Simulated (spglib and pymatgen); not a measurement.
```cif
data_B16Co4Lu4
_chemical_formula_sum 'Lu4 Co4 B16'
_space_group_name_H-M_alt 'Pbam'
_space_group_IT_number 55
_space_group_name_Hall '-P 2 2ab'
_cell_length_a 5.82013
_cell_length_b 11.26958
_cell_length_c 3.30037
_cell_angle_alpha 90.000
_cell_angle_beta 90.000
_cell_angle_gamma 90.000
loop_
_atom_site_label
_atom_site_type_symbol
_atom_site_symmetry_multiplicity
_atom_site_Wyckoff_symbol
_atom_site_fract_x
_atom_site_fract_y
_atom_site_fract_z
_atom_site_occupancy
Lu1 Lu 4 h 0.12862 0.14988 0.50000 1
Co1 Co 4 h 0.13593 0.41011 0.50000 1
B1 B 4 g 0.38810 0.04672 0.00000 1
B2 B 4 g 0.36240 0.46805 0.00000 1
B3 B 4 g 0.47780 0.19182 0.00000 1
B4 B 4 g 0.28504 0.31486 0.00000 1
```

**Question.** List the strongest reflections for Fe Kα radiation (λ = 1.93735 Å).

**Answer.** Simulated powder pattern, Fe Kα, λ = 1.93735 Å (kinematic, ideal powder, no thermal factors, no anomalous dispersion; the 30 strongest lines at most, above 1 %, up to 2θ = 90°):

```tsv
2θ (°)	d (Å)	I/Imax (%)	hkl
19.80	5.635	3.0	(020)
21.59	5.171	9.4	(110)
27.69	4.048	28	(120)
34.14	3.300	66	(001)
35.75	3.156	31	(130)
40.22	2.818	90	(210)+(040)
40.75	2.782	6.6	(111)
44.50	2.558	23	(121)
44.91	2.536	17	(140)
49.80	2.301	14	(230)
50.26	2.281	32	(131)
53.75	2.143	100	(211)+(041)
57.60	2.011	22	(141)
61.76	1.887	19	(231)
63.75	1.834	4.7	(320)
65.86	1.782	16	(250)
68.38	1.724	8.0	(330)
71.89	1.650	15	(002)
74.34	1.603	4.4	(321)
74.64	1.598	3.8	(340)
76.31	1.568	16	(251)
77.26	1.552	8.0	(170)
78.68	1.528	4.3	(122)
78.69	1.528	9.0	(331)
82.97	1.462	7.0	(132)
83.48	1.455	8.3	(400)
84.68	1.438	4.5	(341)
85.73	1.424	24	(212)+(042)
87.23	1.404	10	(171)
88.91	1.383	5.7	(142)
```

Coordinates from mp-1210846 of the Materials Project (computed, not measured). Worked out with spglib and pymatgen to 0.01 Å.
